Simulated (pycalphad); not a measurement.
An equivalent pycalphad script:

```python
from pycalphad import Database, equilibrium, calculate, variables as v
import numpy as np
db = Database('COST507.tdb')
comps = ['MG', 'CU', 'AL', 'VA']
phases = ['ALCU_DELTA', 'ALCU_EPSILON', 'ALCU_ETA', 'ALCU_PRIME', 'ALCU_THETA', 'ALCU_ZETA', 'ALMG_BETA', 'ALMG_EPS', 'ALMG_GAMMA', 'BCC_A2', 'CUMG2', 'FCC_A1', 'GAMMA_D83', 'GAMMA_H', 'HCP_A3', 'LAVES_C15', 'LAVES_C36', 'LIQUID', 'QPHASE', 'SPHASE', 'TAU', 'VPHASE']
eq = equilibrium(db, comps, phases, {v.X('CU'): 0.0014, v.X('AL'): 0.0055, v.T: np.arange(1050, 349, -20), v.P: 101325, v.N: 1}, output=['HM', 'SM'])
```

Computed with pycalphad from the COST 507 light-alloy database (1999), at 1 atm. These are 1990s assessments: newer ones move some temperatures and phases. Phase fractions are per mole of atoms. Diffusion is slow at the low end, where real alloys seldom reach equilibrium.

Results at three of the temperatures:

```
T = 970.00 K, P = 101325 Pa, N = 1 mol of atoms
G = -45217 J/mol, H = 27750 J/mol, S = 75.22 J/(mol K)  (SER reference)
chemical potentials (J/mol): Mg -44904, Cu -118059, Al -83283
phase             fraction      x(Mg)      x(Cu)      x(Al)
LIQUID              1.0000     0.9931     0.0014     0.0055
```

```
T = 410.00 K, P = 101325 Pa, N = 1 mol of atoms
G = -13995 J/mol, H = 2781 J/mol, S = 40.92 J/(mol K)  (SER reference)
chemical potentials (J/mol): Mg -13878, Cu -57090, Al -24182
phase             fraction      x(Mg)      x(Cu)      x(Al)
HCP_A3              0.9925     0.9977   5.24e-09     0.0023
QPHASE              0.0075     0.3750     0.1875     0.4375
```

```
T = 350.00 K, P = 101325 Pa, N = 1 mol of atoms
G = -11661 J/mol, H = 1226 J/mol, S = 36.82 J/(mol K)  (SER reference)
chemical potentials (J/mol): Mg -11548, Cu -62452, Al -18977
phase             fraction      x(Mg)      x(Cu)      x(Al)
HCP_A3              0.9925     0.9977   1.33e-11     0.0023
QPHASE              0.0075     0.3750     0.1875     0.4375
```

Changes of the phase set, refined by bisection:

| T (°C) | phases above | phases below |
|---|---|---|
| 645.6 | liquid | hcp + liquid |
| 522.2 | hcp + liquid | hcp + LAVES_C15 + liquid |
| 521.5 | hcp + LAVES_C15 + liquid | hcp + LAVES_C15 |
| 339.5 | hcp + LAVES_C15 | hcp + LAVES_C15 + LAVES_C36 |
| 335.3 | hcp + LAVES_C15 + LAVES_C36 | hcp + LAVES_C36 |
| 179.4 | hcp + LAVES_C36 | hcp + LAVES_C36 + QPHASE |
| 146.6 | hcp + LAVES_C36 + QPHASE | hcp + QPHASE |

Database names, with the compositions (at.%) that they take in these runs: LAVES_C15: Cu 39-42 Mg 33 Al 24-28; LAVES_C36: Al 32-36 Cu 31-35 Mg 33; QPHASE: Al 44 Mg 38 Cu 19. HCP_A3 is hcp.
